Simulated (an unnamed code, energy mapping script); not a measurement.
# MnTlTe2: J from the energies of magnetic orders, part 2 of 2

Aim: the exchange couplings of MnTlTe2 from the energies of a few collinear orders, and the ordering temperature that they give.

LDA with U = 1.32 eV on Mn d, ortho-atomic projectors; plane waves, U on orthogonalised atomic orbitals unless named otherwise, collinear spin, no spin–orbit coupling.

So far. Step 6 (Parallel start in cell B (12 atoms)): The run ends ferromagnetic. For each magnetic atom its energy differs from the parallel run of the first cell by -1.39 meV, an error that one common reference would have brought in. Step 7 (Order 4: uncompensated ++−, cell B of 12 atoms): The run ends ferrimagnetic, 69.76 meV a magnetic atom above the parallel order of its cell (energies taken at zero occupation width, not the printed F).

## Step 8: Run 5 (parallel; cell C, 12 atoms)

A new cell needs its own zero of energy.

This run holds the same structure in another cell (a 4.118 → 7.132 Å, b 8.124 → 7.132 Å, c 10.895 → 8.124 Å, α 79.0 → 81.6°, β 79.1 → 73.0°, γ 75.3 → 60.0°).

The input, input.yaml:

```yaml
crystal:
  lattice:
    - [-6.176671665, -3.566103049, 0.0]
    - [-6.176671665, 3.566103049, 0.0]
    - [-2.058890555, -1.188701016, -7.768315255]
  atoms:
    - { symbol: Mn, position: [0.66605759, 0.666666667, 0.001827231], spin: 4.5 }
    - { symbol: Mn, position: [0.332724256, 0.333333333, 0.001827231], spin: 4.5 }
    - { symbol: Mn, position: [0.999390923, 0.0, 0.001827231], spin: 4.5 }
    - { symbol: Tl, position: [0.833580132, 0.666666667, 0.499259605] }
    - { symbol: Tl, position: [0.500246798, 0.333333333, 0.499259605] }
    - { symbol: Tl, position: [0.166913465, 0.0, 0.499259605] }
    - { symbol: Te, position: [0.067537883, 0.666666667, 0.797386352] }
    - { symbol: Te, position: [0.734204549, 0.333333333, 0.797386352] }
    - { symbol: Te, position: [0.400871216, 0.0, 0.797386352] }
    - { symbol: Te, position: [0.266191063, 0.666666667, 0.201426812] }
    - { symbol: Te, position: [0.932857729, 0.333333333, 0.201426812] }
    - { symbol: Te, position: [0.599524396, 0.0, 0.201426812] }
magnetization:
  spin_polarized: true
kpoints:
  mp_grid: { grid: [6, 6, 4] }
hamiltonian:
  xc: lda
  hubbard:
    sites:
      - { species: Mn, l: d, u_eff: 1.32 }
      - { site: 0, l: d, u_eff: 1.32, starting_ns: [{ spin: up, occupation_matrix: mn1_major }, { spin: down, occupation_matrix: mn1_minor }] }
      - { site: 1, l: d, u_eff: 1.32, starting_ns: [{ spin: up, occupation_matrix: mn1_major }, { spin: down, occupation_matrix: mn1_minor }] }
      - { site: 2, l: d, u_eff: 1.32, starting_ns: [{ spin: up, occupation_matrix: mn1_major }, { spin: down, occupation_matrix: mn1_minor }] }
    projectors: ortho-atomic
    occupation_matrices:
      mn1_major:
        matrix:
          - [0.992, 0.0, 0.0, 0.0, 0.0]
          - [0.0, 0.953, 0.0, 0.0, -0.03]
          - [0.0, 0.0, 0.953, -0.03, 0.0]
          - [0.0, 0.0, -0.03, 0.972, 0.0]
          - [0.0, -0.03, 0.0, 0.0, 0.972]
      mn1_minor:
        matrix:
          - [0.052, 0.0, 0.0, 0.0, 0.0]
          - [0.0, 0.185, 0.0, 0.0, 0.094]
          - [0.0, 0.0, 0.185, 0.094, 0.0]
          - [0.0, 0.0, 0.094, 0.12, 0.0]
          - [0.0, 0.094, 0.0, 0.0, 0.12]
scf:
  occupations: { method: fermi_dirac, width: 0.05 }
output:
  eigenvalues: true
```

The run is started by

```bash
dft run input.yaml --threads 4 --pin off --max-ram 8192MiB --backend cpu --events-out ev --progress --plain --runs-dir out
```

It took 2.4 min on 4 threads of Arm Neoverse V2, shared host; peak memory 3.2 GiB.

The run ends ferromagnetic. For each magnetic atom its energy differs from the parallel run of the first cell by -0.45 meV, an error that one common reference would have brought in.

## Step 9: Run 6 (uncompensated ++−; cell C, 12 atoms)

This order reverses 4 of the 6 neighbours at 4.12 Å, 0 of the 6 neighbours at 7.13 Å and 2.67 of the 6 neighbours at 8.12 Å, counted for an average magnetic atom.

Edit input.yaml of step 8 so:

```diff
@@ -8,3 +8,3 @@
     - { symbol: Mn, position: [0.332724256, 0.333333333, 0.001827231], spin: 4.5 }
-    - { symbol: Mn, position: [0.999390923, 0.0, 0.001827231], spin: 4.5 }
+    - { symbol: Mn, position: [0.999390923, 0.0, 0.001827231], spin: -4.5 }
     - { symbol: Tl, position: [0.833580132, 0.666666667, 0.499259605] }
@@ -29,3 +29,3 @@
       - { site: 1, l: d, u_eff: 1.32, starting_ns: [{ spin: up, occupation_matrix: mn1_major }, { spin: down, occupation_matrix: mn1_minor }] }
-      - { site: 2, l: d, u_eff: 1.32, starting_ns: [{ spin: up, occupation_matrix: mn1_major }, { spin: down, occupation_matrix: mn1_minor }] }
+      - { site: 2, l: d, u_eff: 1.32, starting_ns: [{ spin: up, occupation_matrix: mn1_minor }, { spin: down, occupation_matrix: mn1_major }] }
     projectors: ortho-atomic
```

Run time: 2.5 min. Hardware: 4 threads; peak memory 3.2 GiB; 10 min of CPU time.

The run ends ferrimagnetic, 84.83 meV a magnetic atom above the parallel order of its cell (energies taken at zero occupation width, not the printed F).

## Step 10: Order 7: parallel, cell D of 16 atoms

The input, input.yaml:

```yaml
crystal:
  lattice:
    - [4.11778111, 0.0, 0.0]
    - [-2.058890555, 1.188701016, 7.768315255]
    - [0.0, -14.264412196, 0.0]
  atoms:
    - { symbol: Mn, position: [0.999086384, 0.998172769, 0.999847731], spin: 4.5 }
    - { symbol: Mn, position: [0.499086384, 0.998172769, 0.749847731], spin: 4.5 }
    - { symbol: Mn, position: [0.999086384, 0.998172769, 0.499847731], spin: 4.5 }
    - { symbol: Mn, position: [0.499086384, 0.998172769, 0.249847731], spin: 4.5 }
    - { symbol: Tl, position: [0.750370198, 0.500740395, 0.791728366] }
    - { symbol: Tl, position: [0.250370198, 0.500740395, 0.541728366] }
    - { symbol: Tl, position: [0.750370198, 0.500740395, 0.291728366] }
    - { symbol: Tl, position: [0.250370198, 0.500740395, 0.041728366] }
    - { symbol: Te, position: [0.101306824, 0.202613648, 0.850217804] }
    - { symbol: Te, position: [0.601306824, 0.202613648, 0.600217804] }
    - { symbol: Te, position: [0.101306824, 0.202613648, 0.350217804] }
    - { symbol: Te, position: [0.601306824, 0.202613648, 0.100217804] }
    - { symbol: Te, position: [0.399286594, 0.798573188, 0.899881099] }
    - { symbol: Te, position: [0.899286594, 0.798573188, 0.649881099] }
    - { symbol: Te, position: [0.399286594, 0.798573188, 0.399881099] }
    - { symbol: Te, position: [0.899286594, 0.798573188, 0.149881099] }
magnetization:
  spin_polarized: true
kpoints:
  mp_grid: { grid: [8, 8, 3] }
hamiltonian:
  xc: lda
  hubbard:
    sites:
      - { species: Mn, l: d, u_eff: 1.32 }
      - { site: 0, l: d, u_eff: 1.32, starting_ns: [{ spin: up, occupation_matrix: mn1_major }, { spin: down, occupation_matrix: mn1_minor }] }
      - { site: 1, l: d, u_eff: 1.32, starting_ns: [{ spin: up, occupation_matrix: mn1_major }, { spin: down, occupation_matrix: mn1_minor }] }
      - { site: 2, l: d, u_eff: 1.32, starting_ns: [{ spin: up, occupation_matrix: mn1_major }, { spin: down, occupation_matrix: mn1_minor }] }
      - { site: 3, l: d, u_eff: 1.32, starting_ns: [{ spin: up, occupation_matrix: mn1_major }, { spin: down, occupation_matrix: mn1_minor }] }
    projectors: ortho-atomic
    occupation_matrices:
      mn1_major:
        matrix:
          - [0.992, 0.0, 0.0, 0.0, 0.0]
          - [0.0, 0.953, 0.0, 0.0, -0.03]
          - [0.0, 0.0, 0.953, -0.03, 0.0]
          - [0.0, 0.0, -0.03, 0.972, 0.0]
          - [0.0, -0.03, 0.0, 0.0, 0.972]
      mn1_minor:
        matrix:
          - [0.052, 0.0, 0.0, 0.0, 0.0]
          - [0.0, 0.185, 0.0, 0.0, 0.094]
          - [0.0, 0.0, 0.185, 0.094, 0.0]
          - [0.0, 0.0, 0.094, 0.12, 0.0]
          - [0.0, 0.094, 0.0, 0.0, 0.12]
scf:
  occupations: { method: fermi_dirac, width: 0.05 }
output:
  eigenvalues: true
```

The job ended after 6.5 min (4 threads; peak memory 6.3 GiB).

The run ends ferromagnetic. For each magnetic atom its energy differs from the parallel run of the first cell by -1.18 meV, an error that one common reference would have brought in.

## Step 11: Run 8 (compensated ++−−; cell D, 16 atoms)

This order reverses 2 of the 6 neighbours at 4.12 Å, 4 of the 6 neighbours at 7.13 Å and 1 of the 6 neighbours at 8.12 Å, counted for an average magnetic atom.

Edit input.yaml of step 10 so:

```diff
@@ -8,4 +8,4 @@
     - { symbol: Mn, position: [0.499086384, 0.998172769, 0.749847731], spin: 4.5 }
-    - { symbol: Mn, position: [0.999086384, 0.998172769, 0.499847731], spin: 4.5 }
-    - { symbol: Mn, position: [0.499086384, 0.998172769, 0.249847731], spin: 4.5 }
+    - { symbol: Mn, position: [0.999086384, 0.998172769, 0.499847731], spin: -4.5 }
+    - { symbol: Mn, position: [0.499086384, 0.998172769, 0.249847731], spin: -4.5 }
     - { symbol: Tl, position: [0.750370198, 0.500740395, 0.791728366] }
@@ -33,4 +33,4 @@
       - { site: 1, l: d, u_eff: 1.32, starting_ns: [{ spin: up, occupation_matrix: mn1_major }, { spin: down, occupation_matrix: mn1_minor }] }
-      - { site: 2, l: d, u_eff: 1.32, starting_ns: [{ spin: up, occupation_matrix: mn1_major }, { spin: down, occupation_matrix: mn1_minor }] }
-      - { site: 3, l: d, u_eff: 1.32, starting_ns: [{ spin: up, occupation_matrix: mn1_major }, { spin: down, occupation_matrix: mn1_minor }] }
+      - { site: 2, l: d, u_eff: 1.32, starting_ns: [{ spin: up, occupation_matrix: mn1_minor }, { spin: down, occupation_matrix: mn1_major }] }
+      - { site: 3, l: d, u_eff: 1.32, starting_ns: [{ spin: up, occupation_matrix: mn1_minor }, { spin: down, occupation_matrix: mn1_major }] }
     projectors: ortho-atomic
```

Elapsed: 4.9 min, on 4 threads; peak memory 5.7 GiB; 20 min of CPU time.

The run ends antiferromagnetic, 73.60 meV a magnetic atom above the parallel order of its cell (energies taken at zero occupation width, not the printed F).

## Step 12: Mapping onto a Heisenberg model

Each energy difference is a sum of couplings weighted by the pairs that the order reverses. A few near shells are fitted to the differences by least squares. Energies are those extrapolated to zero occupation width, not the free energies F.

Energies from the parallel order of the same cell:

```csv
order,atoms,energy (meV a magnetic atom),moments (μB),moments kept as typed,"opposed neighbours at 4.12, 7.13, 8.12 Å"
parallel in cell A,8,0.00,4.08,yes,"0, 0, 0"
compensated +− in cell A,8,69.04,4.03,yes,"4, 4, 2"
parallel in cell B,12,0.00,4.07,yes,"0, 0, 0"
uncompensated ++− in cell B,12,69.76,4.03 to 4.05,yes,"2.67, 4, 1.33"
parallel in cell C,12,0.00,4.07,yes,"0, 0, 0"
uncompensated ++− in cell C,12,84.83,4.02 to 4.04,yes,"4, 0, 2.67"
parallel in cell D,16,0.00,4.07,yes,"0, 0, 0"
compensated ++−− in cell D,16,73.60,4.05,yes,"2, 4, 1"
```

Fitted to E = −Σ J e·e over ordered pairs of unit vectors (J > 0 favours parallel moments):

```csv
pair,distance (Å),neighbours,J (meV)
Mn–Mn,4.12,6,-35.9
Mn–Mn,7.13,6,9.58
Mn–Mn,8.12,6,69.7
```

These orders cannot tell some unfitted shells from fitted ones: the value at 4.12 Å holds J(4.12) − 11 J(8.24) + 4 J(9.11), the value at 7.13 Å holds J(7.13) + 2 J(8.24) and the value at 8.12 Å holds J(8.12) + 18 J(8.24) − 5 J(9.11); other unfitted shells add to the values wholly or in part. No temperature is drawn.

The script's first fit left out a shell that the energies need; these couplings were computed anew from the same energies.

Limits of this fit: the pairs at 8.24 and 9.11 Å are left out of the fit, though near enough to matter.

## Step 13: Summary of results

| Property | Result |
| --- | --- |
| lowest order tried | parallel |
| largest fitted value (a combination of shells), Mn–Mn at 8.12 Å | 69.7 meV |

In words: Of the orders tried, MnTlTe2 prefers parallel moments under LDA+U (1.32 eV). The largest fitted value is 70 meV, at 8.12 Å. It is a combination of shells that these orders cannot split, so neither its size nor its sign can be laid on that pair alone. The orders also reverse pairs at 8.24 and 9.11 Å, which are not fitted, so the fitted values hold their part too. The 4 differences hold only 3 independent equations for a pair model, so the fit of 3 couplings has none to spare and its small miss tests the pair form alone. In the fitted orders moments change by up to 1.2 % against the parallel run of the same cell, so their size stays put. The pairs at 8.24 and 9.11 Å are nearer than the strongest fitted shell or at most 15 % farther, and these orders do not fix their coupling, so no ordering temperature is given. Every order is gapless on its mesh at this level. In a metal exchange reaches farther, and a short model of fixed moments is less apt. With a near shell that the orders cannot separate, no temperature is given.

[Logs and program files are shortened in this print: banners, set-up blocks, solver, clock and traceback lines can be left out without a mark of their own.]

[Logs are printed without paths, hosts, clocks, repeated set-up lines and the standing remarks that a program may print on its own settings, such as how far it seeks lower states.]

[Hosts, paths, dates, database ids (printed as entryN), source tags and the programs' standing remarks are cut or masked in the printed files.]

[Where a cell is said to come from a database of computed structures, the database is the Materials Project.]
